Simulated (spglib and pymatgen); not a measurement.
Na$_{5}$Nd$_{4}$Si$_{4}$O$_{17}$: one structure

```xyz
30
Lattice="-6.0047 6.0047 2.7784 6.0047 -6.0047 2.7784 6.0047 6.0047 -2.7784" Properties=species:S:1:pos:R:3 pbc="T T T"
Na     1.0784     4.7437     0.0550
Na     7.2657     1.0784    -0.0550
Na     4.9263     1.2610     2.8334
Na    -1.2610     4.9263     2.7234
Na     0.0000     0.0000     2.7784
Nd     3.8166     4.6032     2.6639
Nd     1.4015     9.8213     0.1145
Nd     2.1881     1.4015    -0.1145
Nd     4.6032    -3.8166     2.8929
Si     4.7774     3.0252     0.0517
Si     2.9795    -1.2274     2.7267
Si     1.2274     2.9795     2.8301
Si     3.0252     7.2321    -0.0517
O      0.0000     0.0000     0.0000
O      5.5856     3.4695     1.4131
O      2.5352    -0.4191     1.3653
O      0.4191     2.5352     4.1915
O      3.4695     6.4239    -1.4131
O      1.2718     4.6200     2.6706
O      1.3847     7.2765     0.1078
O      4.7329     1.3847    -0.1078
O      4.6200    -1.2718     2.8862
O      3.2365     3.5824     0.2890
O      8.4270     3.2365    -0.2890
O      2.7682     2.4223     3.0673
O     -2.4223     2.7682     2.4894
O      0.5620     2.2758     1.5037
O      3.7289     6.5668     1.2747
O      5.4427     3.7289    -1.2747
O      2.2758    -0.5620     4.0531
```

**Question.** Reduce this cell to its standard setting and name the space group.

**Answer.** Tetragonal, point group -4, Pearson symbol tI60; the primitive cell holds 30 atoms. Sites, in one of the equivalent choices of origin:

Space group I-4 (No. 82); a = b = 12.0095 Å, c = 5.5568 Å, α = β = γ = 90.00°

```tsv
atom	site	symmetry	x	y	z
Na	8g	1	0.3950	0.0898	0.0099
Na	2b	-4..	0.0000	0.0000	0.5000
Nd	8g	1	0.8178	0.1167	0.0206
Si	8g	1	0.2519	0.3978	0.0093
O	2a	-4..	0.0000	0.0000	0.0000
O	8g	1	0.2111	0.0349	0.7543
O	8g	1	0.6059	0.1153	0.0194
O	8g	1	0.2983	0.2695	0.0520
O	8g	1	0.1895	0.0468	0.2706
```

Structure: Materials Project mp-1193130, relaxed with DFT. Analysis: spglib and pymatgen, 0.01 Å.
